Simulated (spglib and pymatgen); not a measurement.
# MgAu$_{5}$: a form to analyse

Space group R32, hexagonal axes (No. 155); a = 5.0203 Å, b = 5.0203 Å, c = 14.3798 Å, α = 90.00°, β = 90.00°, γ = 120.00°

```tsv
atom	site	symmetry	x	y	z
Mg	3b	32	0.0000	0.0000	0.5000
Au	9d	.2	0.0000	0.6661	0.0000
Au	6c	3.	0.0000	0.0000	0.1675
```

Compute the powder pattern for Cu Kα radiation (λ = 1.54184 Å).

Simulated powder pattern, Cu Kα, λ = 1.54184 Å (kinematic, ideal powder, no thermal factors, no anomalous dispersion; the 30 strongest lines at most, above 1 %, up to 2θ = 90°):

```csv
2θ (°),d (Å),I/Imax (%),hkl
18.51,4.793,4.4,(0003)
21.35,4.162,9.2,(1 0 -1 1)
23.92,3.720,7.7,(0 1 -1 2)
32.31,2.771,3.3,(1 0 -1 4)
35.77,2.510,25,(1 1 -2 0)
37.49,2.399,2.6,(0 1 -1 5)
37.53,2.397,27,(0006)
40.57,2.224,100,(1 1 -2 3)
42.04,2.149,1.7,(0 2 -2 1)
43.49,2.081,1.6,(2 0 -2 2)
48.97,1.860,1.0,(0 2 -2 4)
52.79,1.734,1.0,(2 0 -2 5)
52.81,1.733,17,(1 1 -2 6)
56.35,1.633,1.5,(2 1 -3 1)
57.53,1.602,1.5,(1 2 -3 2)
62.11,1.495,1.0,(2 1 -3 4)
64.27,1.449,17,(3 0 -3 0)
65.41,1.427,1.1,(1 2 -3 5)
69.77,1.348,21,(1 1 -2 9)
75.79,1.255,3.0,(2 2 -4 0)
76.87,1.240,21,(3 0 -3 6)+(0 3 -3 6)
78.83,1.214,15,(2 2 -4 3)
80.08,1.198,3.2,(0 0 0 12)
87.80,1.112,4.3,(2 2 -4 6)
```

Structure: Materials Project mp-1185695, relaxed with DFT. Worked out with spglib and pymatgen to 0.01 Å.
